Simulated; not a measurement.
# LaTlS2 (hypothetical, P6_3/mmc): lattice thermal conductivity, part 2 of 3

Wanted: κ(T), lifetimes and mean free paths for LaTlS2 (hypothetical). The crystal structure is hypothetical: it was made by swapping elements on a known structure type.

DFT LDA, scalar-relativistic, plane waves, PAW; PAW set soft_1.

So far. Step 2 (Probe on a coarse mesh): The start is under -2.4 GPa at this level and looks like an insulator or semiconductor on this mesh. Step 5 (Tight relaxation): The residual pressure is 0.0032 GPa, small enough for phonons.

### Step 6. A faulty attempt

This input was changed on purpose, to see how the program answers.

Input file input.yaml:

```yaml
crystal:
  lattice:
    - [4.1733207197, -2.9124e-06, 0.0]
    - [-2.0866578377, 3.6142032176, 0.0]
    - [0.0, 0.0, 14.3813434849]
  atoms:
    - { symbol: La, position: [0.0, 0.0, 0.5] }
    - { symbol: La, position: [0.0, 0.0, 0.0] }
    - { symbol: Tl, position: [0.6666666667, 0.3333333333, 0.75] }
    - { symbol: Tl, position: [0.3333333333, 0.6666666667, 0.25] }
    - { symbol: S, position: [0.3333333333, 0.6666666667, 0.8947127123] }
    - { symbol: S, position: [0.6666666667, 0.3333333333, 0.3947127123] }
    - { symbol: S, position: [0.3333333333, 0.6666666667, 0.6052872877] }
    - { symbol: S, position: [0.6666666667, 0.3333333333, 0.1052872877] }
kpoints:
  mp_grid: { grid: [8, 8, 2] }
hamiltonian:
  xc: lda
  pseudopotentials: { kind: paw, paw: { folder: soft_1 }, xc_functional: pbe }
scf:
  occupations: { method: fixed }
  lower_state_search: "off"
  max_iter: 50
output:
  eigenvalues: true
phonons:
  supercell: [2, 2, 1]
  dielectric: false
  third_order: { supercell: [2, 2, 1], pair_cutoff: 5.7 }
  lattice_thermal_conductivity:
    qmesh: [9, 9, 3]
    temperatures: [300]
    isotope_mass_variance:
      - { species: La, variance: 4.653e-08 }
      - { species: S, variance: 0.0001651 }
      - { species: Tl, variance: 1.996e-05 }
```

On the command line:

```bash
$ dft run input.yaml --threads 18 --pin off --max-ram 92160MiB --backend cuda --events-out ev --progress --plain --runs-dir out --max-vram 78GiB
```

Numbers of over 12 decimals in the logs are rounded to 6 here.

The program printed:

```text
Error: invalid value for `phonons.third_order.pair_cutoff`: 5.700 Å is not below 4.173 Å, half the shortest translation of the third-order supercell, so a pair of sites would have two images within it; lower pair_cutoff or enlarge phonons.third_order.supercell
```

The job ended after 0.13 s (18 threads of Arm Neoverse V2, shared host; peak memory 0.07 GiB).

The run ended with an error.

The program's message: “Error: invalid value for `phonons.third_order.pair_cutoff`: 5.700 Å is not below 4.173 Å, half the shortest translation of the third-order supercell, so a pair of sites would have two images within it …”

The fault put into the input: a pair cutoff beyond half of the supercell.

### Step 7. A first look at the harmonic spectrum

Third-order constants cost many supercell runs, so a linear-response run first checks that the crystal is harmonically stable.

input.yaml, the sections that differ from step 6:

```yaml
kpoints:
  mp_grid: { grid: [9, 9, 2] }
scf:
  occupations: { method: fixed }
  lower_state_search: "off"
phonons:
  method: dfpt
  dielectric: true
  rigid_motions: translations
  qmesh: [3, 3, 1]
  temperatures: { t_max: 1000, t_step: 50 }
  qpath:
    path:
      - [[0.0, 0.0, 0.0], [0.5, 0.0, 0.0], [0.33333333, 0.33333333, 0.0], [0.0, 0.0, 0.0], [0.0, 0.0, 0.5], [0.5, 0.0, 0.5], [0.33333333, 0.33333333, 0.5], [0.0, 0.0, 0.5]]
      - [[0.5, 0.0, 0.5], [0.5, 0.0, 0.0]]
      - [[0.33333333, 0.33333333, 0.0], [0.33333333, 0.33333333, 0.5]]
    npoints: 10
# crystal, hamiltonian, output: as in step 6
```

The program printed:

```text
Warning: phonons: the dynamical matrix that this run interpolates holds no multipole term above the dipole-dipole one, and a site of this crystal is no centre of inversion, so its interpolated transverse optical and acoustic branches and sound speeds can stay off near Gamma, and the density of states and the thermodynamics with them. What a run solves at a wave vector of phonons.qpoints, Gamma apart, where the deck admits one, is free of this, and under fd what a larger phonons.supercell samples
[...]
Crystal: 8 atoms, lattice volume = 216.917 Å³
Basis set: ecut = 420 eV, 4183 PW (Γ), exchange–correlation on 60×60×200 points (8 copies of the dense FFT grid, shifted against one another)
Bands: 44, of which v1, the nominal top of the filled ones, is band 36 counted from 1 (35 counted from 0)
Symmetry: 24 space group operations
k-points: 50 of 162 (irreducible under 2 space group operations, time reversal used)
[...]
SCF iter   1: F=—  HF=-37941.398306 eV  |F-HF|=—  |Δ(HF+E_count)|=         —  Δρ=3.62e-2  dr2=1.26e1  ethr=3.10e-3  ⟨swp⟩=5.5  Hψ=8750  notcnv=0  defer=31
[...]
SCF iter   2: F=—  HF=-37939.272027 eV  |F-HF|=—  |Δ(HF+E_count)|=    2.13e0  Δρ=1.48e-2  dr2=1.29e0  ethr=3.10e-3  ⟨swp⟩=6.0  Hψ=12179  notcnv=0  defer=271
[...]
SCF iter  12: F=-37938.953869 eV  HF=-37938.953869 eV  |F-HF|=0.00e0  |Δ(HF+E_count)|=  2.18e-11  Δρ=2.91e-8  dr2=2.29e-12  ethr=1.00e-12  ⟨swp⟩=7.0  Hψ=11476  notcnv=0
SCF 1 converged in 12 iterations: F = -37938.953869 eV  dr2 = 2.29e-12
[...]
NSCF: frozen V_eff on 1 k-points
[...]
NSCF: frozen V_eff on 24 k-points, pencils in batches of 32, up to order 176
[...]
SCF 1 converged in 5 iterations: F = -37938.699174 eV  dr2 = 5.63e-9
[...]
SCF converged after 12 iterations
[...]
-2.92823   -0.00000   -0.00000
        -0.00000   -2.92823    0.00000
         0.00000   -0.00000   -2.95047
    site 7:
        -2.92823   -0.00000    0.00000
        -0.00000   -2.92823   -0.00000
         0.00000    0.00000   -2.95047
  Z* charge neutrality: 2.744e-2 e pre-enforcement
  solved inside a basis spanned on kpoints, on 10×10×2 k-points, its susceptibility summed on 14×14×4: ε∞ is read to err by 3.8e-2, Z* by 3.1e-2 e (field_mesh: kpoints solves on kpoints); Z* is corrected for what the basis lacks
  optical modes at Γ without the LO–TO term, one row a degenerate level:
      ω (cm⁻¹)  modes    IR ((D/Å)²/amu)
         36.46      2             0.0000
         41.36      2             0.0000
         52.49      2             0.6335
         68.09      1             0.0000
         74.37      1             8.3429
         76.55      1             0.0000
        182.25      2            62.0154
        183.97      2             0.0000
        193.08      1            21.5525
        200.22      2             0.0000
        201.24      2             0.0000
        244.19      1             0.0000
        245.05      1             0.0000
        266.08      1             0.0000
  optical modes at Γ + LO–TO along q̂ = [1.0000, 0.0000, 0.0000]:
      ω (cm⁻¹)  modes    IR ((D/Å)²/amu)
         36.46      2             0.0000
         41.36      2             0.0000
         52.49      1             0.3167
         54.16      1             0.0573
         68.09      1             0.0000
         74.37      1             8.3429
         76.55      1             0.0000
        182.25      1            31.0077
        183.97      2             0.0000
        193.08      1            21.5525
        200.22      2             0.0000
        201.24      2             0.0000
        244.19      1             0.0000
        245.05      1             0.0000
        266.08      1             0.0000
        272.43      1            31.2671
  optical modes at Γ + LO–TO along q̂ = [0.0000, 1.0000, 0.0000]:
      ω (cm⁻¹)  modes    IR ((D/Å)²/amu)
         36.46      2             0.0000
         41.36      2             0.0000
         52.49      1             0.3167
         54.16      1             0.0573
[...]
optical modes at Γ + LO–TO along q̂ = [0.0000, 0.0000, 1.0000]:
      ω (cm⁻¹)  modes    IR ((D/Å)²/amu)
[...]
52.49      2             0.6335
         68.09      1             0.0000
         76.55      1             0.0000
        103.73      1             1.8247
        182.25      2            62.0154
        183.97      2             0.0000
        200.22      2             0.0000
        201.24      2             0.0000
        244.19      1             0.0000
        245.05      1             0.0000
        265.04      1            28.0707
        266.08      1             0.0000
--- Phonons (arbitrary-q DFPT): 3 irreducible q on the 3×3×1 mesh ---
  q = [0.0000, 0.0000, 0.0000] (star 1, of the zone-centre solve; hermiticity 2.18e-11, symmetrization 5.14e-12): -0.00 -0.00 0.00 36.46 36.46 41.36 41.36 52.49 52.49 68.09 74.37 76.55 182.25 182.25 183.97 183.97 193.08 200.22 200.22 201.24 201.24 244.19 245.05 266.08
  q = [0.0000, 0.3333, 0.0000] (star 6, 9 solved perturbations in 810 linear systems a pass and spin channel, the states on 90 of 162 k-point pairs; hermiticity 1.95e-11, symmetrization 3.55e-12): 34.74 35.20 37.67 39.88 41.92 49.53 71.92 72.32 75.87 77.80 119.69 124.64 181.24 183.86 186.50 186.60 191.95 192.41 197.70 200.11 205.21 214.35 252.84 262.54
[...]
sum rule: each row above includes the acoustic sum rule's correction from the zone centre's row sums; it moved no ω² by more than (0.22 cm⁻¹)²
  mesh force constants: q→R imaginary residual 0.00e0; ASR residual 2.116e-5 → 0.000e0 eV/Å²; symmetrization residual 1.066e-14 eV/Å²
  interpolated dispersion: 94 rows × 24 modes
  density of states and harmonic sums: on the 18×18×5 q-mesh, interpolated from the force constants of a 3×3×1 supercell (with the dipole–dipole term)
  largest difference from the sums on the solved wave vectors: F 9.52e-2 eV, S 1.24e-4 and C_V 2.85e-5 eV/K
  zero-point energy: 0.200786 eV/cell   skipped modes (ω ≤ 0): 3   left out of the sums: 7.72e-5 of the cell's modes: C_V's classical limit lies that fraction below 3 k_B per atom; for a crystal, a wire or a layer, F and S can be off by more, and a phonons.interpolated_qmesh denser along its periods is the remedy for the sampling
```

Elapsed: 29 s, on 1 × NVIDIA GB200 with 18 threads; peak memory 4.6 GiB.

This step gave:

```yaml
lowest_frequency_on_the_path: 0 cm⁻¹
zero_point_energy: 0.2008 eV/cell
point_group: 6/mmm
highest_frequency: 272.5 cm⁻¹
debye_temperature_from_the_second_moment: 287 K
```

LO-TO term included. Phonon branches along the path, in cm⁻¹:

```csv
point,branch 1,branch 2,branch 3,branch 4,branch 21,branch 22,branch 23,branch 24
Γ,0,0,0,36,244,245,266,272
halfway,31,32,32,38,220,227,254,268
M,38,39,40,41,204,209,248,255
halfway,37,38,43,44,204,205,248,249
K,37,37,46,47,207,207,241,248
halfway,31,34,37,40,216,220,254,263
Γ,0,0,0,36,244,245,266,272
halfway,11,11,20,31,244,245,265,266
A,22,22,22,22,245,245,266,266
halfway,31,31,36,36,222,222,262,262
L,38,38,41,41,203,203,252,252
halfway,38,38,44,44,204,204,249,249
H,37,37,47,47,209,209,245,245
halfway,32,32,39,39,218,218,258,258
A,22,22,22,22,245,245,266,266
jump to L,38,38,41,41,203,203,252,252
halfway,38,39,41,41,204,206,250,255
M,38,39,40,41,204,209,248,255
jump to K,37,37,46,47,207,207,241,248
halfway,37,37,46,47,208,208,242,247
H,37,37,47,47,209,209,245,245
```

Tetrahedra on 18 18 5, mean over bins of 5 cm⁻¹. Phonon density of states against wavenumber; read off at these points:

| wavenumber (cm⁻¹) | phonon density of states (1/cm⁻¹/cell) |
| --- | --- |
| 2 | 1.5e-4 |
| 18 | 0.0132 |
| 28 | 0.0549 |
| 38 | 0.353 |
| 42 | 0.305 |
| 52 | 0.0496 |
| 68 | 0.116 |
| 78 | 0.154 |
| 92 | 0.0454 |
| 108 | 0.0323 |
| 118 | 0.0298 |
| 132 | 0.0567 |
| 138 | 0.0855 |
| 142 | 0.0455 |
| 158 | 0 |
| 168 | 0 |
| 182 | 0.321 |
| 198 | 0.396 |
| 208 | 0.117 |
| 222 | 0.0228 |
| 232 | 0.0169 |
| 248 | 0.104 |
| 252 | 0.127 |
| 258 | 0.0880 |
| 272 | 0.00614 |

Born charge (rows field, columns displacement) (e), principal values of the symmetric part by kind of site:

| atom | atoms with these values | low | middle | high | mean |
| --- | --- | --- | --- | --- | --- |
| La1 | 2 | 2.92 | 4.28 | 4.28 | 3.83 |
| Tl3 | 2 | 1.58 | 1.58 | 2.98 | 2.05 |
| S5 | 4 | -2.95 | -2.93 | -2.93 | -2.94 |

In full for Tl3:

```
1.58 0.00 0.00
0.00 1.58 0.00
0.00 0.00 2.98
```

ε∞:

```
7.48 0.00 0.00
0.00 7.48 0.00
0.00 0.00 7.70
```

Harmonic. Thermo, by row:

```
T (K)  F_vib (meV/atom)  S (J/mol-atom/K)  C_V (J/mol-atom/K)
    0              25.1                 0                   0
   50             23.45             8.228               10.59
  100             16.56             18.05               17.82
  150              5.07             25.99               21.11
  200            -10.09              32.3               22.62
  250             -28.2             37.44                23.4
  300            -48.75             41.75               23.85
  350            -71.37             45.45               24.13
  400            -95.77             48.68               24.32
  450            -121.8             51.55               24.44
  500            -149.2             54.13               24.54
  550            -177.8             56.48               24.61
  600            -207.7             58.62               24.66
  650            -238.6             60.59                24.7
  700            -270.4             62.43               24.73
  750            -303.2             64.13               24.76
  800            -336.9             65.73               24.78
  850            -371.3             67.23                24.8
  900            -406.6             68.65               24.82
  950            -442.5                70               24.83
 1000            -479.1             71.27               24.84
```

No mode is imaginary beyond numerical noise at the solved wavevectors.

### Step 8. Anharmonic force constants and conductivity

Pairs of atoms inside the cutoff are displaced in a supercell, the forces give the cubic constants, and these give the three-phonon rates of the Boltzmann equation.

Edit input.yaml of step 7 so:

```diff
@@ -25,6 +25,5 @@
 phonons:
-  method: dfpt
+  method: fd
   dielectric: true
-  rigid_motions: translations
-  qmesh: [3, 3, 1]
+  supercell: [3, 3, 1]
   temperatures: { t_max: 1000, t_step: 50 }
@@ -36 +35,9 @@
     npoints: 10
+  third_order: { supercell: [3, 3, 1], pair_cutoff: 5.399 }
+  lattice_thermal_conductivity:
+    qmesh: [13, 13, 3]
+    temperatures: [100.0, 150.0, 200.0, 300.0, 400.0, 500.0, 600.0, 800.0]
+    isotope_mass_variance:
+      - { species: La, variance: 4.653e-08 }
+      - { species: S, variance: 0.0001651 }
+      - { species: Tl, variance: 1.996e-05 }
```

The program printed:

```text
[...]
Warning: phonons.dielectric: true without phonons.rigid_motions: the static dielectric tensor ε⁰ will be withheld (ε∞, Z* and the rows of modes are given); for a crystal or a slab, whose only rigid motions are the translations, set phonons.rigid_motions: translations
Warning: phonons.third_order: as it is cut ahead of every solve, the batch solves 408 displaced supercells where 371 would do. It runs under 72 of the 216 operations that the crystal's space group holds on the batch's supercell: the batch's rule counts something of the run as laid on the whole of a grid (at basis.xc_grid: 1 a core's charge, or its kinetic-energy density under a functional that reads it; or a nonlocal correlation kernel at every level), which only an operation that permutes or reverses the grid's axes can carry. The force constants lose no accuracy. For the smaller batch, where no nonlocal correlation is read, try basis.xc_grid above 1; [rest of the remark cut]
[...]
Crystal: 72 atoms, lattice volume = 1952.253 Å³
Basis set: ecut = 420 eV, 38077 PW (Γ)
Bands: 396, of which v1, the nominal top of the filled ones, is band 324 counted from 1 (323 counted from 0)
Symmetry: 216 space group operations
k-points: 6 of 18
[...]
SCF 1 converged in 2 iterations: F = -341450.584803 eV  dr2 = 7.19e-12
[...]
SCF 2 converged in 6 iterations: F = -37938.953869 eV  dr2 = 3.96e-11
[...]
36.46      2             0.0000
         41.36      2             0.0000
         52.49      2             0.6334
         68.09      1             0.0000
         74.37      1             8.3422
         76.57      1             0.0000
        182.25      2            62.0154
        183.97      2             0.0000
        193.08      1            21.5532
        200.23      2             0.0000
        201.25      2             0.0000
        244.19      1             0.0000
        245.05      1             0.0000
        266.09      1             0.0000
  optical modes at Γ + LO–TO along q̂ = [1.0000, 0.0000, 0.0000]:
      ω (cm⁻¹)  modes    IR ((D/Å)²/amu)
         36.46      2             0.0000
         41.36      2             0.0000
         52.49      1             0.3167
         54.16      1             0.0573
         68.09      1             0.0000
         74.37      1             8.3422
         76.57      1             0.0000
        182.25      1            31.0077
        183.97      2             0.0000
        193.08      1            21.5532
        200.23      2             0.0000
        201.25      2             0.0000
        244.19      1             0.0000
        245.05      1             0.0000
        266.09      1             0.0000
        272.44      1            31.2671
  optical modes at Γ + LO–TO along q̂ = [0.0000, 1.0000, 0.0000]:
      ω (cm⁻¹)  modes    IR ((D/Å)²/amu)
         36.46      2             0.0000
         41.36      2             0.0000
         52.49      1             0.3167
         54.16      1             0.0573
         68.09      1             0.0000
         74.37      1             8.3422
         76.57      1             0.0000
        182.25      1            31.0077
        183.97      2             0.0000
        193.08      1            21.5532
[...]
optical modes at Γ + LO–TO along q̂ = [0.0000, 0.0000, 1.0000]:
      ω (cm⁻¹)  modes    IR ((D/Å)²/amu)
[...]
52.49      2             0.6334
         68.09      1             0.0000
         76.57      1             0.0000
        103.73      1             1.8246
        182.25      2            62.0154
        183.97      2             0.0000
        200.23      2             0.0000
        201.25      2             0.0000
        244.19      1             0.0000
        245.05      1             0.0000
        265.04      1            28.0708
        266.09      1             0.0000
[...]
--- Third-order force constants: 408 member SCFs in a 3×3×1 supercell (pair cutoff 5.399 Å, amplitude 0.03 Å, SCF threshold 1.00e-9 eV, Σ member SCF iterations 3074) ---
  symmetry images taken by strict's conditions (phonons.symmetry_images: auto; settled by a core's charge or kinetic-energy density on sites where symmetry forbids the force that would show it, while other sites can bear one)
  sum-rule residual: 7.460e-1 → 1.869e-14 eV/Å³; symmetrization residual: 1.289e-2 eV/Å³; largest sum-rule correction relative to its orbit: 3.299e-1, on the orbit of the block of home site 2 with site 2 of cell (0, 0, 0) and site 5 of cell (0, 0, 0), whose norm before the correction was 1.827e-1 eV/Å³
--- Lattice thermal conductivity: 13×13×3 mesh (42 irreducible points), tetrahedron method ---
  three-phonon and isotope scattering only; four-phonon, boundary and, in a metal, phonon-electron scattering are left out
  each conductivity is what the modes' populations carry and what the coherences between them add
  conductivity (a third of the tensor's trace), W/(m K), in the relaxation-time approximation and from the full solution:
       T (K)   relaxation time   full solution  iterations             ending  least Ritz value
      100.00            7.1228          7.1968           7          converged          6.746e-1
      150.00            4.7369          4.7847           7          converged          6.770e-1
      200.00            3.5686          3.6046           7          converged          6.778e-1
      300.00            2.4108          2.4352           7          converged          6.782e-1
      400.00            1.8350          1.8536           7          converged          6.782e-1
      500.00            1.4911          1.5062           7          converged          6.782e-1
      600.00            1.2630          1.2756           7          converged          6.781e-1
      800.00            0.9801          0.9897           7          converged          6.780e-1
```

It took 22 min on 1 × NVIDIA GB200 with 18 threads; peak memory 4.8 GiB; 3 h of CPU time.

This step gave:

```yaml
kappa_at_300_k_relaxation_time: 2.41 W/m/K
kappa_at_300_k_full_solution: 2.435 W/m/K
dipole_term: run
mean_free_path_at_half_of_kappa: 10.3 nm
share_of_kappa_above_the_three_lowest_branches: 0.668
third_order_blocks: 2408
periodic_aliases_dropped: 348
largest_relative_sum_rule_correction: 0.3299
displaced_cells_third_order: 408
```

LO-TO term included. Phonon branches along the path, in cm⁻¹:

(Unchanged from step 7.)

W/m/K. Kappa, by row:

```
T (K)  RTA xx  RTA yy  RTA zz  full xx  full yy  full zz  coherence part xx  coherence part yy  coherence part zz     ending  iterations  least Ritz value
  100   8.244   8.244    4.88    8.387    8.387    4.817            0.02406            0.02406            0.03939  converged           7             0.675
  150   5.515   5.515   3.181    5.607    5.607     3.14            0.03603            0.03603            0.05595  converged           7             0.677
  200   4.157   4.157   2.391    4.226    4.226    2.361            0.04435            0.04435            0.06627  converged           7             0.678
  300   2.803   2.803   1.625     2.85     2.85    1.606            0.05623            0.05623            0.07901  converged           7             0.678
  400   2.128   2.128   1.248    2.164    2.164    1.234            0.06527            0.06527            0.08746  converged           7             0.678
  500   1.725   1.725   1.024    1.753    1.753    1.012            0.07281            0.07281            0.09405  converged           7             0.678
  600   1.457   1.457  0.8752    1.481    1.481   0.8654            0.07938            0.07938            0.09959  converged           7             0.678
  800   1.124   1.124  0.6914    1.143    1.143    0.684            0.09051            0.09051             0.1087  converged           7             0.678
```

(Continued in part 3 of 3.)

[Logs are printed without paths, hosts, clocks, repeated set-up lines and the standing remarks that a program may print on its own settings, such as how far it seeks lower states.]

[Hosts, paths, dates, database ids (printed as entryN), source tags and the programs' standing remarks are cut or masked in the printed files.]

[A step with changed settings may run another functional than the one named; its input shows which.]

[Pressures of single members of a volume series are the stress at the run's cutoff; with an incomplete basis they can lie off −dE/dV of the same runs, and they are not shown converged.]
